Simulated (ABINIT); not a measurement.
ABINIT 10.0.3, DFT, PBE, plane waves, JTH v2.0 PBE PAW: cubic fluorite HfO2, atoms displaced (Hf8O16), 24 atoms. Basis and mesh were picked for this test and aren't claimed converged.

```json
{
  "cell": "7.18, 7.18, 7.18 Å; 60, 60, 60°",
  "distance_to_the_nearest_atom": "2.12 to 2.20 Å",
  "task": "scf",
  "ecut": "17.5 Ha",
  "pawecutdg": "35 Ha",
  "nband": "112",
  "k mesh (ngkpt)": "1×1×1",
  "shiftk": "0×0×0",
  "nstep": "100",
  "tolvrs": "1e-09",
  "occopt": "1",
  "diemac": "5",
  "prtwf": "0",
  "prtden": "0",
  "paral_kgb": "1",
  "ranks over k-points and spins (np_spkpt)": "1",
  "ranks over bands (npband)": "8",
  "ranks over FFT planes (npfft)": "1",
  "iscf": "17 (default)",
  "npulayit": "7 (default)",
  "diemix": "0.7 (default)",
  "dielng": "1.07748 (default)",
  "kptopt": "1 (default)",
  "k-points after symmetry": "1",
  "bands": "112",
  "symmetry_operations": "1"
}
```

Settings of this run: bandpp = 14, wfoptalg = 111, nline = 3; 8 ranks.

```tsv
iteration	deltaE (Ha)	residm	nres2
1	-6.413E+02	1.407E+01	1.099E+04
2	-3.660E+01	1.948E+01	2.524E+02
3	1.908E+00	1.073E+01	7.677E+01
4	4.408E+00	2.139E+01	3.649E+01
5	2.178E+00	5.488E+00	3.471E+01
6	1.065E+00	3.121E+01	1.616E+01
7	-3.461E-02	1.123E+00	3.070E+01
8	1.883E-01	4.168E+01	6.931E+00
9	1.377E-01	9.620E-02	2.897E+01
10	8.242E-02	4.025E+01	3.964E+00
11	-9.217E-01	1.784E-01	1.977E+01
12	-2.129E-01	4.269E+01	4.099E+00
13	-1.965E-01	9.566E-02	2.009E+01
14	-3.386E-02	4.171E+01	7.130E+00
…	…	…	…
51	-1.282E-01	1.313E-01	1.153E+01
52	1.274E-01	4.722E+01	4.737E-02
53	-1.639E-01	1.014E-01	1.085E+01
54	1.375E-01	4.636E+01	4.391E-02
55	-1.642E-01	1.288E-01	1.112E+01
56	1.649E-01	4.684E+01	3.311E-02
57	-1.823E-01	1.027E-01	1.148E+01
58	1.622E-01	4.609E+01	8.559E-02
…	…	…	…
93	-6.963E-02	1.104E-01	2.243E+00
94	8.430E-02	4.519E+01	7.106E+00
95	-1.160E-01	1.167E-01	5.494E+00
96	8.930E-02	4.528E+01	4.597E+00
97	-6.437E-02	1.114E-01	3.985E+00
98	6.739E-02	4.515E+01	2.966E+00
99	-6.312E-02	1.162E-01	2.068E+00
100	4.904E-02	4.524E+01	4.369E+00
```

It was not converged within nstep = 100 iterations.

Question: Which change of settings makes this cycle converge?

Answer: This is not unique; one that fits is wfoptalg = 114 (14 SCF iterations), all else kept. The other changes of this size gave: nline = 4 (not converged).
